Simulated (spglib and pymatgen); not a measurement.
```yaml
crystal:
  lattice:
    - [3.28171, -4.40301, 0.00000]
    - [3.28171, 4.40301, 0.00000]
    - [-2.71563, 0.00000, 6.33854]
  atoms:
    - { symbol: Ca, position: [0.67098, 0.32902, 0.75000] }
    - { symbol: Ca, position: [0.32902, 0.67098, 0.25000] }
    - { symbol: Ge, position: [0.68491, 0.31509, 0.25000] }
    - { symbol: Ge, position: [0.31509, 0.68491, 0.75000] }
    - { symbol: Ge, position: [0.00000, 0.00000, 0.00000] }
    - { symbol: Ge, position: [0.00000, 0.00000, 0.50000] }
    - { symbol: O, position: [0.09686, 0.69292, 0.89876] }
    - { symbol: O, position: [0.90314, 0.30708, 0.10124] }
    - { symbol: O, position: [0.30708, 0.90314, 0.60124] }
    - { symbol: O, position: [0.69292, 0.09686, 0.39876] }
    - { symbol: O, position: [0.36636, 0.24676, 0.07342] }
    - { symbol: O, position: [0.63364, 0.75324, 0.92658] }
    - { symbol: O, position: [0.75324, 0.63364, 0.42658] }
    - { symbol: O, position: [0.24676, 0.36636, 0.57342] }
    - { symbol: O, position: [0.93134, 0.06866, 0.75000] }
    - { symbol: O, position: [0.06866, 0.93134, 0.25000] }
```

Question: Convert this structure to an XYZ file.

Answer: 
```xyz
16
Lattice="3.2817 -4.4030 0.0000 3.2817 4.4030 0.0000 -2.7156 0.0000 6.3385" Properties=species:S:1:pos:R:3 pbc="T T T"
Ca     1.2450    -1.5057     4.7539
Ca     2.6028     1.5057     1.5846
Ge     2.6028    -1.6283     1.5846
Ge     1.2450     1.6283     4.7539
Ge     0.0000     0.0000     0.0000
Ge    -1.3578     0.0000     3.1693
O      0.1511     2.6245     5.6968
O      3.6967    -2.6245     0.6417
O      2.3388     2.6245     3.8110
O      1.5089    -2.6245     2.5276
O      1.8127    -0.5266     0.4654
O      2.0351     0.5266     5.8732
O      3.3929    -0.5266     2.7039
O      0.4549     0.5266     3.6346
O      1.2450    -3.7984     4.7539
O      2.6028     3.7984     1.5846
```

Structure: Materials Project mp-3707, relaxed with DFT. Worked out with spglib and pymatgen to 0.01 Å.
